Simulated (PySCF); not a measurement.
C₃H₉O, charge +1, singlet, at a GFN2-xTB geometry, with bond 11-5 at 1.3 times its length; PBE0/6-31G* run with PySCF.

PySCF was given this input:
```python
from pyscf import gto, scf, dft

mol = gto.Mole()
mol.atom = '''
    O     0.08715392    1.33685572   -0.19631696
    C    -0.00283550   -0.06602501    0.39656215
    H     0.92922117    1.77037076    0.05471356
    H     0.00850047    0.04352489    1.48508442
    C    -1.31246006   -0.63431421   -0.08968521
    C     1.21739225   -0.80065399   -0.09929074
    H    -1.33230123   -0.68098198   -1.17526157
    H     1.22274367   -0.84897819   -1.18496275
    H    -2.16080137   -0.05243261    0.26311362
    H     2.13726122   -0.33503360    0.24679442
    H    -1.46133599   -1.94774958    0.40693407
    H     1.20152459   -1.81747536    0.28234952
    H    -0.68898007    1.87676876    0.06085766
'''
mol.basis = '6-31g*'
mol.charge = 1
mol.verbose = 4
mol.build()

mf = dft.RKS(mol)
mf.xc = 'pbe0'
mf.DIIS = scf.EDIIS
mf.kernel()
```

What the program printed (banner, timings and long lists left out):

```
PySCF version 2.14.0

[INPUT] verbose = 4
[INPUT] num. atoms = 13
[INPUT] num. electrons = 34
[INPUT] charge = 1
[INPUT] spin (= nelec alpha-beta = 2S) = 0
[INPUT] symmetry False subgroup None
[INPUT] Mole.unit = angstrom
[INPUT] Symbol           X                Y                Z      unit          X                Y                Z       unit  Magmom
[INPUT]  1 O      0.087153920000   1.336855720000  -0.196316960000 AA    0.164697039482   2.526291178858  -0.370985288007 Bohr   0.0
[INPUT]  2 C     -0.002835500000  -0.066025010000   0.396562150000 AA   -0.005358318426  -0.124769186272   0.749393854869 Bohr   0.0
[INPUT]  3 H      0.929221170000   1.770370760000   0.054713560000 AA    1.755973520448   3.345515875338   0.103393643700 Bohr   0.0
[INPUT]  4 H      0.008500470000   0.043524890000   1.485084420000 AA    0.016063560230   0.082250121702   2.806402825659 Bohr   0.0
[INPUT]  5 C     -1.312460060000  -0.634314210000  -0.089685210000 AA   -2.480190062830  -1.198680133820  -0.169480484324 Bohr   0.0
[INPUT]  6 C      1.217392250000  -0.800653990000  -0.099290740000 AA    2.300537938668  -1.513016761640  -0.187632305305 Bohr   0.0
[INPUT]  7 H     -1.332301230000  -0.680981980000  -1.175261570000 AA   -2.517684440121  -1.286869437964  -2.220922492026 Bohr   0.0
[INPUT]  8 H      1.222743670000  -0.848978190000  -1.184962750000 AA    2.310650656846  -1.604336264829  -2.239255065311 Bohr   0.0
[INPUT]  9 H     -2.160801370000  -0.052432610000   0.263113620000 AA   -4.083322798885  -0.099083272896   0.497212681443 Bohr   0.0
[INPUT] 10 H      2.137261220000  -0.335033600000   0.246794420000 AA    4.038838362454  -0.633121746527   0.466373862871 Bohr   0.0
[INPUT] 11 H     -1.461335990000  -1.947749580000   0.406934070000 AA   -2.761524797070  -3.680713265437   0.768993943055 Bohr   0.0
[INPUT] 12 H      1.201524590000  -1.817475360000   0.282349520000 AA    2.270552407030  -3.434530668545   0.533563264202 Bohr   0.0
[INPUT] 13 H     -0.688980070000   1.876768760000   0.060857660000 AA   -1.301983637584   3.546578955540   0.115004309982 Bohr   0.0

nuclear repulsion = 141.947135924869
number of shells = 42
number of NR pGTOs = 144
number of NR cGTOs = 74
basis = 6-31g*
ecp = {}

******** <class 'pyscf.dft.rks.RKS'> ********
method = RKS
initial guess = minao
damping factor = 0
level_shift factor = 0
DIIS = <class 'pyscf.scf.diis.EDIIS'>
diis_start_cycle = 1
diis_space = 8
diis_damp = 0
SCF conv_tol = 1e-09
SCF conv_tol_grad = None
SCF max_cycles = 50
direct_scf = True
direct_scf_tol = 1e-13
XC library pyscf.dft.libxc version 7.1.2
    S. Lehtola, C. Steigemann, M. J. T. Oliveira, and M. A. L. Marques,  SoftwareX 7, 1–5 (2018)
XC functionals = pbe0
    C. Adamo and V. Barone,  J. Chem. Phys. 110, 6158 (1999)
    M. Ernzerhof and G. E. Scuseria,  J. Chem. Phys. 110, 5029 (1999)
radial grids:
    Treutler-Ahlrichs [JCP 102, 346 (1995); DOI:10.1063/1.469408] (M4) radial grids

becke partition: Becke, JCP 88, 2547 (1988); DOI:10.1063/1.454033
pruning grids: <function nwchem_prune>
grids dens level: 3
symmetrized grids: False
atomic radii adjust function: <function treutler_atomic_radii_adjust>
small_rho_cutoff = 0
Set gradient conv threshold to 3.16228e-05
Initial guess from minao.
tot grids = 144712
init E= -194.812901404238
  HOMO = -0.374584425352996  LUMO = -0.0281276893418032  gap/eV = 9.42757
cycle= 1 E= -194.35497149156  delta_E= 0.458  |g|= 0.408  |ddm|=  2.8
  HOMO = -0.515897182788578  LUMO = -0.201653433591641  gap/eV = 8.55101
cycle= 2 E= -194.360348013541  delta_E= -0.00538  |g|= 0.399  |ddm|= 0.67
  HOMO = -0.543371394865252  LUMO = -0.201940753435548  gap/eV = 9.29080
cycle= 3 E= -194.394369608347  delta_E= -0.034  |g|= 0.0613  |ddm|= 0.307
  HOMO = -0.543371394763128  LUMO = -0.201940753433871  gap/eV = 9.29080
cycle= 4 E= -194.394369608378  delta_E= -3.17e-11  |g|= 0.0613  |ddm|= 1.12e-09
  HOMO = -0.543371394350634  LUMO = -0.201940753427084  gap/eV = 9.29080
cycle= 5 E= -194.394369608507  delta_E= -1.29e-10  |g|= 0.0613  |ddm|= 4.51e-09
  HOMO = -0.543371396574226  LUMO = -0.201940753463653  gap/eV = 9.29080
cycle= 6 E= -194.394369607818  delta_E= 6.89e-10  |g|= 0.0613  |ddm|= 2.43e-08
  HOMO = -0.543371394895509  LUMO = -0.201940753436046  gap/eV = 9.29080
cycle= 7 E= -194.394369608338  delta_E= -5.2e-10  |g|= 0.0613  |ddm|= 1.83e-08
  HOMO = -0.543371394868832  LUMO = -0.201940753435604  gap/eV = 9.29080
cycle= 8 E= -194.394369608346  delta_E= -8.07e-12  |g|= 0.0613  |ddm|= 2.91e-10
  HOMO = -0.543371394289039  LUMO = -0.201940753426072  gap/eV = 9.29080
cycle= 9 E= -194.394369608525  delta_E= -1.79e-10  |g|= 0.0613  |ddm|= 6.34e-09
  HOMO = -0.550181430162807  LUMO = -0.192480989927777  gap/eV = 9.73352
cycle= 10 E= -194.392539663363  delta_E= 0.00183  |g|= 0.107  |ddm|= 0.0741
  HOMO = -0.539719447216762  LUMO = -0.18834971244187  gap/eV = 9.56126
cycle= 11 E= -194.3936467209  delta_E= -0.00111  |g|= 0.0877  |ddm|= 0.121
  HOMO = -0.539697635133222  LUMO = -0.194029345120851  gap/eV = 9.40611
cycle= 12 E= -194.394850195799  delta_E= -0.0012  |g|= 0.0362  |ddm|= 0.0652
  HOMO = -0.539697626612601  LUMO = -0.194029359854976  gap/eV = 9.40611
cycle= 13 E= -194.39485019265  delta_E= 3.15e-09  |g|= 0.0362  |ddm|= 1.61e-07
  HOMO = -0.539696751978744  LUMO = -0.1940302442652  gap/eV = 9.40606
cycle= 14 E= -194.394849968545  delta_E= 2.24e-07  |g|= 0.0362  |ddm|= 1.09e-05
  HOMO = -0.539697636350602  LUMO = -0.194029345400214  gap/eV = 9.40611
cycle= 15 E= -194.394850195875  delta_E= -2.27e-07  |g|= 0.0362  |ddm|= 1.11e-05
  HOMO = -0.539697636100717  LUMO = -0.194029343848783  gap/eV = 9.40611
cycle= 16 E= -194.394850196095  delta_E= -2.2e-10  |g|= 0.0362  |ddm|= 1.82e-08
  HOMO = -0.539697637125169  LUMO = -0.194029344975433  gap/eV = 9.40611
cycle= 17 E= -194.394850196014  delta_E= 8.07e-11  |g|= 0.0362  |ddm|= 1.79e-08
  HOMO = -0.539670368739807  LUMO = -0.194058503811755  gap/eV = 9.40458
cycle= 18 E= -194.394842906926  delta_E= 7.29e-06  |g|= 0.0367  |ddm|= 0.000352
  HOMO = -0.544346314679127  LUMO = -0.193048223404184  gap/eV = 9.55931
cycle= 19 E= -194.394819822551  delta_E= 2.31e-05  |g|= 0.0375  |ddm|= 0.0453
  HOMO = -0.541702053196104  LUMO = -0.190788249618962  gap/eV = 9.54885
cycle= 20 E= -194.394933495908  delta_E= -0.000114  |g|= 0.0333  |ddm|= 0.0396
  HOMO = -0.541905815927553  LUMO = -0.192182462014146  gap/eV = 9.51646
cycle= 21 E= -194.39513719718  delta_E= -0.000204  |g|= 0.0023  |ddm|= 0.0183
  HOMO = -0.541905819077538  LUMO = -0.19218246159593  gap/eV = 9.51646
cycle= 22 E= -194.395137197186  delta_E= -5.97e-12  |g|= 0.0023  |ddm|= 3.04e-08
  HOMO = -0.541905827795157  LUMO = -0.192182457716308  gap/eV = 9.51646
cycle= 23 E= -194.395137197161  delta_E= 2.54e-11  |g|= 0.0023  |ddm|= 9.27e-08
  HOMO = -0.541905830507811  LUMO = -0.19218245590144  gap/eV = 9.51646
cycle= 24 E= -194.39513719714  delta_E= 2.1e-11  |g|= 0.0023  |ddm|= 3.47e-08
  HOMO = -0.541905828851494  LUMO = -0.192182456481627  gap/eV = 9.51646
cycle= 25 E= -194.395137197143  delta_E= -2.67e-12  |g|= 0.0023  |ddm|= 1.75e-08
  HOMO = -0.541905827267454  LUMO = -0.192182455011672  gap/eV = 9.51646
cycle= 26 E= -194.395137197109  delta_E= 3.37e-11  |g|= 0.0023  |ddm|= 2.48e-08
  HOMO = -0.540796414857538  LUMO = -0.192927532437677  gap/eV = 9.46599
cycle= 27 E= -194.395059969004  delta_E= 7.72e-05  |g|= 0.0188  |ddm|= 0.0141
  HOMO = -0.542757597349206  LUMO = -0.192760562653888  gap/eV = 9.52390
cycle= 28 E= -194.395090722671  delta_E= -3.08e-05  |g|= 0.0149  |ddm|= 0.0189
  HOMO = -0.541996223615032  LUMO = -0.191922454411609  gap/eV = 9.52599
cycle= 29 E= -194.395123945749  delta_E= -3.32e-05  |g|= 0.00883  |ddm|= 0.013
  HOMO = -0.542010922633848  LUMO = -0.192116323494604  gap/eV = 9.52112
cycle= 30 E= -194.395134520267  delta_E= -1.06e-05  |g|= 0.00443  |ddm|= 0.00262
  HOMO = -0.542010917690658  LUMO = -0.192116330118893  gap/eV = 9.52112
cycle= 31 E= -194.39513452053  delta_E= -2.63e-10  |g|= 0.00443  |ddm|= 9.92e-08
  HOMO = -0.542010930518497  LUMO = -0.192116342091175  gap/eV = 9.52112
cycle= 32 E= -194.395134520862  delta_E= -3.32e-10  |g|= 0.00443  |ddm|= 1.95e-07
  HOMO = -0.542010924579965  LUMO = -0.192116324138422  gap/eV = 9.52112
cycle= 33 E= -194.395134520274  delta_E= 5.87e-10  |g|= 0.00443  |ddm|= 2.42e-07
  HOMO = -0.542010925058793  LUMO = -0.192116325775246  gap/eV = 9.52112
cycle= 34 E= -194.395134520328  delta_E= -5.41e-11  |g|= 0.00443  |ddm|= 2.19e-08
  HOMO = -0.542010915544811  LUMO = -0.192116344880936  gap/eV = 9.52112
cycle= 35 E= -194.39513452106  delta_E= -7.32e-10  |g|= 0.00443  |ddm|= 2.68e-07
  HOMO = -0.541449300362472  LUMO = -0.192366551856497  gap/eV = 9.49903
cycle= 36 E= -194.395130419781  delta_E= 4.1e-06  |g|= 0.00562  |ddm|= 0.00618
  HOMO = -0.542170198291876  LUMO = -0.192523298179134  gap/eV = 9.51438
cycle= 37 E= -194.395132004667  delta_E= -1.58e-06  |g|= 0.00559  |ddm|= 0.00664
  HOMO = -0.541946387126607  LUMO = -0.19228410464348  gap/eV = 9.51480
cycle= 38 E= -194.395138150571  delta_E= -6.15e-06  |g|= 0.000716  |ddm|= 0.00365
  HOMO = -0.541941879989799  LUMO = -0.192283144584157  gap/eV = 9.51470
cycle= 39 E= -194.395138152431  delta_E= -1.86e-09  |g|= 0.000717  |ddm|= 3.98e-05
  HOMO = -0.541944321207707  LUMO = -0.192283667469932  gap/eV = 9.51475
cycle= 40 E= -194.395138151618  delta_E= 8.13e-10  |g|= 0.000716  |ddm|= 2.15e-05
  HOMO = -0.541942405215717  LUMO = -0.19228321449418  gap/eV = 9.51471
cycle= 41 E= -194.395138152065  delta_E= -4.47e-10  |g|= 0.000717  |ddm|= 1.71e-05
  HOMO = -0.541944386441563  LUMO = -0.192283682006143  gap/eV = 9.51475
cycle= 42 E= -194.395138151594  delta_E= 4.71e-10  |g|= 0.000716  |ddm|= 1.76e-05
  HOMO = -0.541944372521745  LUMO = -0.192283676963628  gap/eV = 9.51475
cycle= 43 E= -194.395138151588  delta_E= 6.2e-12  |g|= 0.000716  |ddm|= 1.34e-07
  HOMO = -0.542000062129324  LUMO = -0.192171873319855  gap/eV = 9.51931
cycle= 44 E= -194.395136233716  delta_E= 1.92e-06  |g|= 0.00327  |ddm|= 0.00158
  HOMO = -0.54173373398351  LUMO = -0.192296669059405  gap/eV = 9.50867
cycle= 45 E= -194.39513723845  delta_E= -1e-06  |g|= 0.00201  |ddm|= 0.00283
  HOMO = -0.541976762192518  LUMO = -0.19240134186666  gap/eV = 9.51243
cycle= 46 E= -194.395137438225  delta_E= -2e-07  |g|= 0.00208  |ddm|= 0.00237
  HOMO = -0.541904046229547  LUMO = -0.19233499863796  gap/eV = 9.51226
cycle= 47 E= -194.395138196277  delta_E= -7.58e-07  |g|= 0.000535  |ddm|= 0.00102
  HOMO = -0.541899275298461  LUMO = -0.192316481580833  gap/eV = 9.51263
cycle= 48 E= -194.395138239217  delta_E= -4.29e-08  |g|= 0.000211  |ddm|= 0.000243
  HOMO = -0.541886231099095  LUMO = -0.192332149561991  gap/eV = 9.51185
cycle= 49 E= -194.395138185735  delta_E= 5.35e-08  |g|= 0.000559  |ddm|= 0.000235
  HOMO = -0.541878003681492  LUMO = -0.192332358040316  gap/eV = 9.51162
cycle= 50 E= -194.395138169021  delta_E= 1.67e-08  |g|= 0.000616  |ddm|= 6.56e-05
SCF not converged.
SCF energy = -194.395138169021
```

The run did not converge; its last values are not results.
